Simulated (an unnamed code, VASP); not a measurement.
## ZnCl: VASP beside the unnamed code

One calculation is typed for both programs; each brings its own data sets and cutoff. How far apart do they land? The cell is invented: As first built, before any earlier steps moved the atoms: it takes the CuCl structure with some of its atoms replaced by other elements, volume scaled by an estimate. It may not be a known or stable phase. The cell comes out of the VASP series on this material, whose earlier steps may have relaxed, scaled or displaced it; both programs get it as it stands.

Calculated with the unnamed code; plane waves, with VASP 6.6.1 beside it; band structure at PBE and single point at PBE.

### Step 1. The starting structure

The structure is monoclinic, space group Cm (No. 8). Conventional cell: a = 6.896 Å, b = 4.519 Å, c = 4.891 Å, α = 90.00°, β = 134.78°, γ = 90.00°. Nearest to Zn lie 2 Cl at 2.45 Å. Nearest to Cl lie 2 Zn at 2.45 Å. As first built, before any earlier steps moved the atoms: sites of the CuCl structure (space group 160) filled with other elements, volume scaled by an estimate. Farther neighbours and most contacts between anions are not listed.

As a file:

```
Zn Cl
1.0
     3.44779   -2.25930    0.00000
     3.44779    2.25930    0.00000
    -3.44513    0.00000    3.47210
Zn Cl
1 1
Direct
  0.98588 0.98588 0.86736
  0.48580 0.48580 0.36882
```

### Step 2. VASP: band structure, PBE

The same path points are solved in both programs, so levels can be compared one by one.

Lines of VASP's logs that name or quote its potential files are left out.

INCAR

```
SYSTEM = ZnCl
PREC = Accurate
ENCUT = 400
EDIFF = 1E-06
NELM = 100
ISMEAR = 0
SIGMA = 0.05
LREAL = .FALSE.
ALGO = Normal
GGA = PE
LORBIT = 11
LWAVE = .FALSE.
LCHARG = .FALSE.
```

POSCAR

```
ZnCl
1.0
    3.4477940000     -2.2592956800      0.0000000000
    3.4477940000      2.2592956800      0.0000000000
   -3.4451294100      0.0000000000      3.4721012000
Zn Cl
1 1
Direct
    0.9858750990      0.9858750990      0.8673565610
    0.4857952350      0.4857952350      0.3688174390
```

KPOINTS

```
Automatic mesh
0
Gamma
6 6 6
0 0 0
```

KPOINTS_OPT

```
Line mode
16
Line-mode
Reciprocal
  0.00000000   0.00000000  -0.50000000 X
  0.00000000   0.00000000   0.00000000 GAMMA

  0.00000000   0.00000000   0.00000000 GAMMA
  0.50000000   0.00000000   0.00000000 Y

  0.50000000   0.00000000  -0.50000000 L
  0.00000000   0.00000000   0.00000000 GAMMA

  0.00000000   0.00000000   0.00000000 GAMMA
 -0.50000000  -0.50000000   0.50000000 Z

 -0.50000000  -0.50000000   0.00000000 N
  0.00000000   0.00000000   0.00000000 GAMMA

  0.00000000   0.00000000   0.00000000 GAMMA
  0.00000000  -0.50000000   0.50000000 M

  0.00000000  -0.50000000   0.00000000 R
  0.00000000   0.00000000   0.00000000 GAMMA
```

PAW data sets: Zn and Cl (PBE family, release 64).

On the command line:

```console
> mpirun -np 1 vasp_std
```

Numbers of over 12 decimals in the logs are rounded to 6 here.

The log of the run:

```text
[banner, memory and clock lines left out]
running    1 mpi-ranks, on    1 nodes
 distrk:  each k-point on    1 cores,    1 groups
 distr:  one band on    1 cores,    1 groups

 POSCAR found type information on POSCAR ZnCl
 POSCAR found :  2 types and       2 ions
 LDA part: xc-table for (Slater+PW92), standard interpolation
 POSCAR, INCAR and KPOINTS ok, starting setup
 FFT: planning ... GRIDC
 FFT: planning ... GRID_SOFT
 FFT: planning ... GRID
 WAVECAR not read
 entering main loop
       N       E                     dE             d eps       ncg     rms          rms(c)
DAV:   1     0.909204628979E+02    0.90920E+02   -0.70241E+03  1768   0.127E+03
DAV:   2     0.344123709768E+01   -0.87479E+02   -0.83491E+02  2045   0.255E+02
DAV:   3    -0.369360330617E+01   -0.71348E+01   -0.71078E+01  2018   0.743E+01
DAV:   4    -0.377946073386E+01   -0.85857E-01   -0.85825E-01  2133   0.925E+00
DAV:   5    -0.378083390040E+01   -0.13732E-02   -0.13731E-02  2123   0.113E+00    0.799E+00
DAV:   6    -0.352661370559E+01    0.25422E+00   -0.49764E-01  2598   0.221E+01    0.471E+00
DAV:   7    -0.351001828434E+01    0.16595E-01   -0.16969E-01  1833   0.372E+00    0.117E+00
DAV:   8    -0.350892842924E+01    0.10899E-02   -0.13771E-02  2078   0.139E+00    0.381E-01
DAV:   9    -0.350910367800E+01   -0.17525E-03   -0.17114E-03  2038   0.734E-01    0.661E-02
DAV:  10    -0.350918168996E+01   -0.78012E-04   -0.26422E-04  1998   0.209E-01    0.395E-02
DAV:  11    -0.350923783572E+01   -0.56146E-04   -0.61455E-05  1873   0.801E-02    0.102E-02
DAV:  12    -0.350923927721E+01   -0.14415E-05   -0.46641E-06  2083   0.495E-02    0.413E-03
DAV:  13    -0.350923964683E+01   -0.36962E-06   -0.11299E-06  1432   0.101E-02
   1 F= -.35092396E+01 E0= -.35091118E+01  d E =-.255602E-03
 Start KPOINTS_OPT (optional k-point list driver)
k-point batch [1-68\112]
       N       E                     dE             ncg
DAV:   1    -0.740964403102E+03   -0.17752E+05     1768
DAV:   2    -0.657554099890E+04   -0.58346E+04     2051
DAV:   3    -0.702094868830E+04   -0.44541E+03     2038
DAV:   4    -0.702570399602E+04   -0.47553E+01     2173
DAV:   5    -0.702577941569E+04   -0.75420E-01     2153
DAV:   6    -0.702578145217E+04   -0.20365E-02     2203
DAV:   7    -0.702578152010E+04   -0.67929E-04     2203
DAV:   8    -0.702578152211E+04   -0.20147E-05     1524
DAV:   9    -0.702578152249E+04   -0.37333E-06     1299
k-point batch [69-112\112]
       N       E                     dE             ncg
DAV:   1     0.538267306842E+04   -0.10679E+05     1144
DAV:   2     0.159545656590E+04   -0.37872E+04     1309
DAV:   3     0.129995523631E+04   -0.29550E+03     1269
DAV:   4     0.129657760191E+04   -0.33776E+01     1454
DAV:   5     0.129652698114E+04   -0.50621E-01     1354
DAV:   6     0.129652561922E+04   -0.13619E-02     1454
DAV:   7     0.129652557347E+04   -0.45747E-04     1344
DAV:   8     0.129652557211E+04   -0.13605E-05      997
DAV:   9     0.129652557185E+04   -0.25767E-06      872
```

From OUTCAR (step 2):

```text
ion  position               nearest neighbor table
   1  0.986  0.986  0.867-   2 2.45   2 2.45
   2  0.486  0.486  0.369-   1 2.45   1 2.45

  LATTYP: Found a base centered monoclinic cell.
 ALAT       =     6.8955880000
 B/A-ratio  =     0.6552873170
 C/A-ratio  =     0.7093315108
 COS(beta)  =    -0.7043442633

 Subroutine GETGRP returns: Found  2 space group operations
 (whereof  2 operations were pure point group operations)

The static configuration has the point symmetry C_1h.

 Found     68 irreducible k-points:

   k-points           NKPTS =     68   k-points in BZ     NKDIM =     68   number of bands    NBANDS=     13

   dimension x,y,z NGX =    28 NGY =   28 NGZ =   32
   dimension x,y,z NGXF=    56 NGYF=   56 NGZF=   64

   ENCUT  =  400.0 eV  29.40 Ry    5.42 a.u.   6.72  6.72  7.98*2*pi/ulx,y,z

   NELECT =      19.0000    total number of electrons

 k-points in reciprocal lattice and weights: Automatic mesh
   0.00000000  0.00000000  0.00000000       0.005
   0.16666667  0.00000000  0.00000000       0.019
   0.33333333  0.00000000  0.00000000       0.019
   0.50000000  0.00000000  0.00000000       0.009
   0.16666667  0.16666667  0.00000000       0.009
   0.33333333  0.16666667  0.00000000       0.019
   0.50000000  0.16666667  0.00000000       0.019
  -0.33333333  0.16666667  0.00000000       0.019
  -0.16666667  0.16666667  0.00000000       0.009
[...]
-0.33333333  0.33333333  0.50000000       0.009
   0.50000000  0.50000000  0.50000000       0.005

 average (electrostatic) potential at core
       1 -38.0990       2 -95.4114

 E-fermi :   1.3006

 k-point     1 :       0.0000    0.0000    0.0000
  band No.  band energies     occupation
    ...
      6      -5.5066      2.00000
      7      -3.5938      2.00000
      8      -2.2412      2.00000
      9      -2.1961      2.00000
     10      -0.9450      2.00000
     11       7.5126      0.00000
     12       7.7221      0.00000
     13       8.6712      0.00000

 k-point     2 :       0.1667    0.0000    0.0000
  band No.  band energies     occupation
    ...
      6      -5.5221      2.00000
      7      -3.9332      2.00000
      8      -2.3724      2.00000
      9      -2.2836      2.00000
     10       0.1492      2.00000
     11       5.9767      0.00000
     12       6.2123      0.00000
     13       9.0532      0.00000

 k-point     3 :       0.3333    0.0000    0.0000
  band No.  band energies     occupation
    ...
      5      -5.5186      2.00000
      6      -5.5072      2.00000
      7      -4.2870      2.00000
      8      -2.3638      2.00000
      9      -2.3175      2.00000
     10       1.9249      0.00000
     11       4.2923      0.00000
     12       5.0677      0.00000
     13       8.2559      0.00000

  Total        0.0111660      0.0218330     -0.0159592      0.0000000      0.0000000     -0.0007572
  in kB        0.3307283      0.6466767     -0.4726989      0.0000000      0.0000000     -0.0224263
  external PRESSURE =       0.1682354 kB  Pullay stress =       0.0000000 kB

  energy-cutoff  :      400.00
  volume of cell :       54.09
      direct lattice vectors                 reciprocal lattice vectors
     3.447794000 -2.259295680  0.000000000     0.145020265 -0.221307908  0.143893726
     3.447794000  2.259295680  0.000000000     0.145020265  0.221307908  0.143893726
    -3.445129410  0.000000000  3.472101200     0.000000000  0.000000000  0.288010038

 POSITION                                       TOTAL-FORCE (eV/Angst)
 -----------------------------------------------------------------------------------
      3.81003      0.00000      3.01155        -0.002697      0.000000      0.000310
      2.07922      0.00000      1.28057         0.002697      0.000000     -0.000310
 -----------------------------------------------------------------------------------
    total drift:                                0.000033     -0.000000     -0.001289

  FREE ENERGIE OF THE ION-ELECTRON SYSTEM (eV)
  ---------------------------------------------------
  free  energy   TOTEN  =        -3.5092396468 eV

  energy  without entropy=       -3.5089840452  energy(sigma->0) =       -3.50911185

 total charge
# of ion       s       p       d       tot
------------------------------------------
    1        0.692   0.141   9.761  10.594
    2        1.620   3.438   0.000   5.059
--------------------------------------------------
tot          2.312   3.579   9.761  15.653

[... 3 further parts left out ...]
```

Within 0.02 Å the cell has space group C2/m; at a tight tolerance a small distortion makes it Cm.

### Step 3. The unnamed code: band structure, PBE

The unnamed code runs on its default PAW (the set named soft_2) files.

The same cell, functional, mesh and smearing now go to the unnamed code, which takes its cutoff from its data sets.

input.yaml

```yaml
crystal:
  lattice:
    - [3.447794, -2.25929568, 0.0]
    - [3.447794, 2.25929568, 0.0]
    - [-3.44512941, 0.0, 3.4721012]
  atoms:
    - { symbol: Zn, position: [0.985875099, 0.985875099, 0.867356561] }
    - { symbol: Cl, position: [0.485795235, 0.485795235, 0.368817439] }
hamiltonian:
  xc: pbe
  pseudopotentials: { kind: paw }
kpoints:
  mp_grid: { grid: [6, 6, 6] }
  band_path:
    path:
      - [0.0, 0.0, -0.5]
      - [0.0, 0.0, -0.4]
      - [0.0, 0.0, -0.26667]
      - [0.0, 0.0, -0.13333]
      - [0.0, 0.0, 0.0]
      - [0.1, 0.0, 0.0]
      - [0.2, 0.0, 0.0]
      - [0.33333, 0.0, 0.0]
      - [0.46667, 0.0, 0.0]
      - [0.43333, 0.0, -0.43333]
      - [0.3, 0.0, -0.3]
      - [0.16667, 0.0, -0.16667]
      - [0.06667, 0.0, -0.06667]
      - [-0.03333, -0.03333, 0.03333]
      - [-0.16667, -0.16667, 0.16667]
      - [-0.3, -0.3, 0.3]
      - [-0.43333, -0.43333, 0.43333]
      - [-0.46667, -0.46667, 0.0]
      - [-0.36667, -0.36667, 0.0]
      - [-0.23333, -0.23333, 0.0]
      - [-0.1, -0.1, 0.0]
      - [0.0, 0.0, 0.0]
      - [0.0, -0.13333, 0.13333]
      - [0.0, -0.26667, 0.26667]
      - [0.0, -0.36667, 0.36667]
      - [0.0, -0.5, 0.5]
      - [0.0, -0.4, 0.0]
      - [0.0, -0.26667, 0.0]
      - [0.0, -0.13333, 0.0]
      - [0.0, 0.0, 0.0]
    npoints: 1
scf:
  occupations: { method: gaussian, width: 0.05 }
  n_extra_bands: 7
output:
  forces: true
  stress: true
  eigenvalues: true
```

On the command line:

```console
> dft run input.yaml --threads 2 --pin off --max-ram 4608MiB --backend cpu --events-out ev --progress --plain --runs-dir out
```

The log of the run:

```text
scf.n_extra_bands = 7 over 10 filled bands (N_el = 19.0): the run solves 17 bands
Engine: dft, aarch64-unknown-linux-gnu
Pseudopotentials: kind: paw
Pseudopotential: Zn, paw, valence charge 12, recommended cutoff 420 eV (normal), Zn.paw
Pseudopotential: Cl, paw, valence charge 7, recommended cutoff 420 eV (normal), Cl.paw
Functional definition: PBE
  parameter kappa = 0.804
  parameter beta = 0.066725
  exchange = pbe_x(kappa = kappa, mu = beta*pi^2/3)
  correlation = pbe_c(beta = beta)
Crystal: 2 atoms, lattice volume = 54.092 Å³
Basis set: ecut = 420 eV, 1059 PW (Γ), exchange–correlation on 60×60×72 points (8 copies of the dense FFT grid, shifted against one another)
Bands: 17, of which v1, the nominal top of the filled ones, is band 10 counted from 1 (9 counted from 0)
Symmetry: 2 space group operations
Space group: Cm (ITA 8), of the structure as read, at distance tolerance 3.8e-5 Å
k-points: 68 of 216 (time reversal used)
Non-local potential: Zn, projectors of the file, l = 0: 2, l = 1: 2, l = 2: 3, l = 3: 1
Non-local potential: Cl, projectors of the file, l = 0: 2, l = 1: 2, l = 2: 2
PAW form: soft (Blöchl's): semilocal exchange-correlation on the pseudo side does not see the compensation charge
PAW one-centre angular grid: Zn, 590 points (default); XC on 64 Gauss nodes
PAW one-centre angular grid: Cl, 110 points (default); XC on 64 Gauss nodes
Initial density: superposition of atomic densities (neutral atoms: chi_scale 0, normalization atom), corrected by the library's trained network
Initial wavefunctions: pseudopotential atomic-orbital guess
Functional: x = pbe(κ = 0.804, μ = 0.219515), c = pbe(β = 0.066725)
SCF iter   1: F=—  HF=-4399.103121 eV  |F-HF|=—  |Δ(HF+E_count)|=         —  Δρ=3.60e-3  dr2=4.95e-3  ethr=1.77e-3  ⟨swp⟩=6.8  Hψ=6759  notcnv=0  defer=1
preconditioner: auto → none  [insulator: Δε(μ)=0.114 eV  Ē_g=14.303 eV  σ=0.050 eV  W_gap=0.89  n_scr=12 (ndim 8)  ℏωp=22.0 eV  f_vac=0.074  D(μ)=0.16/eV (n_scr^D=0)  ε∞_Penn≈3.4]
SCF iter   2: F=—  HF=-4399.102095 eV  |F-HF|=—  |Δ(HF+E_count)|=   1.03e-3  Δρ=1.27e-3  dr2=4.55e-4  ethr=2.61e-5  ⟨swp⟩=2.0  Hψ=2059  notcnv=0  defer=64
SCF iter   3: F=—  HF=-4399.102269 eV  |F-HF|=—  |Δ(HF+E_count)|=   1.74e-4  Δρ=4.51e-4  dr2=1.08e-4  ethr=2.39e-6  ⟨swp⟩=2.0  Hψ=1541  notcnv=0  defer=64
SCF iter   4: F=—  HF=-4399.102268 eV  |F-HF|=—  |Δ(HF+E_count)|=   2.97e-7  Δρ=2.78e-4  dr2=2.11e-5  ethr=5.70e-7  ⟨swp⟩=2.0  Hψ=1543  notcnv=0  defer=64
SCF iter   5: F=—  HF=-4399.102277 eV  |F-HF|=—  |Δ(HF+E_count)|=   8.29e-6  Δρ=3.87e-5  dr2=9.27e-7  ethr=1.11e-7  ⟨swp⟩=2.0  Hψ=1493  notcnv=0  defer=64
SCF iter   6: F=-4399.102278 eV  HF=-4399.102278 eV  |F-HF|=1.29e-8  |Δ(HF+E_count)|=   9.03e-7  Δρ=1.37e-5  dr2=6.07e-8  ethr=5.26e-10  ⟨swp⟩=7.0  Hψ=5791  notcnv=0
SCF 1 converged in 6 iterations: F = -4399.102278 eV  dr2 = 6.07e-8
  greatest PAW one-centre occupation: 0.987 electrons in one spin orbital (limit 2), on the Zn atom at site 0 (counted from 0), in its partial waves of l = 2
NSCF: frozen V_eff on 30 k-points
SCF converged after 6 iterations
Free energy (F): -4399.102278 eV
Harris-Foulkes:  -4399.102278 eV  (|F-HF|=1.29e-8)
Internal energy: -4399.102041 eV  (E = F + TS)
E sigma→0 (E₀):  -4399.102159 eV
Entropy (-TS):   -0.000236 eV (-0.118 meV/atom)
Fermi energy:    4.088538 eV
--- Per-component energies (eV) ---
  E_band       = -51.639828
  E_kinetic    = 289.623123
  E_local      = -2296.374724  (includes V_loc(G=0)·N_el)
  E_nonlocal   = 643.037180
  E_hartree    = 938.485184
  E_xc         = -242.278071
  E_vxc        = -170.978332  (∫ρ·V_xc dr)
  E_paw        = -2487.044274  (= ΣΔE_a)
  E_vpaw       = -393.924834  (= ΣTr[D̂ρ^β])
  E_aug_tail   = -0.000269  (compensation charges beyond the density's cutoff)
  E_ewald      = -1244.550190
  E_smearing   = -0.000236  (= −TS)
  E_closure    = -0.000000  (closes the sum)
  Σ components = -4399.102278   (vs F -4399.102278, Δ=0.00e0)
--- Forces (eV/Å), atoms counted from 1 ---
  atom   1  Zn    -0.00283324    -0.00000000     0.00082076
  atom   2  Cl     0.00283283     0.00000000    -0.00082030
  max |Σ_I F_I| component: 4.64e-7 eV/Å
--- Stress (GPa, compression-positive) ---
        0.123598       0.000000      -0.096079
        0.000000       0.254979      -0.000000
       -0.096079      -0.000000       0.047587
  P = ⅓ Tr σ = 0.1421 GPa (1.421 kbar)
--- Band table (eV; the first three rows and the last of 68) ---
  k-point 0: bands = [... 6 lower, -0.8088, 0.5450, 0.5903, 1.8435, 10.3057, 10.5154, 11.3688, 11.6824, ... 3 higher]
  k-point 1: bands = [... 6 lower, -1.1731, 0.4062, 0.5616, 2.9162, 8.6817, 9.3583, 11.5995, 12.6254, ... 3 higher]
  k-point 2: bands = [... 6 lower, -1.5784, 0.5083, 0.5234, 4.6805, 7.1944, 8.3045, 10.8750, 12.7780, ... 3 higher]
  k-point 67: bands = [... 6 lower, -1.6610, 0.4729, 0.5962, 6.0981, 6.2225, 7.8946, 9.8570, 13.0584, ... 3 higher]
```

Run time: 7.9 s. Hardware: 2 threads of Arm Neoverse N1, shared host; peak memory 0.37 GiB; 15 s of CPU time.

### Step 4. Side by side

Known differences besides the PAW data sets themselves: the cutoff is 420 eV in the unnamed code and 400 eV in VASP; VASP leaves aspherical gradient terms in its spheres out (LASPH is not set), the unnamed code keeps them. Total energies have different zeros and are not compared.

The two programs side by side:

| quantity | unnamed code | VASP | difference |
| --- | --- | --- | --- |
| pressure (GPa) | 0.14 | 0.02 | +0.13 |

Levels from 3 eV below to 2 eV above the Fermi level differ by 1 meV r.m.s. and 3 meV at most; each VASP level is matched to the nearest of the unnamed code, which flatters the figure a little. The unnamed code's pressure holds a Pulay correction of 0.03 GPa; VASP's holds none.

(Continued in part 2 of 2.)

[Lines on the potential files, build, host, timing and source positions are cut from VASP's logs without a mark.]

[Logs are printed without paths, hosts, clocks, repeated set-up lines and the standing remarks that a program may print on its own settings, such as how far it seeks lower states.]

[Hosts, paths, dates, database ids (printed as entryN), source tags and the programs' standing remarks are cut or masked in the printed files.]
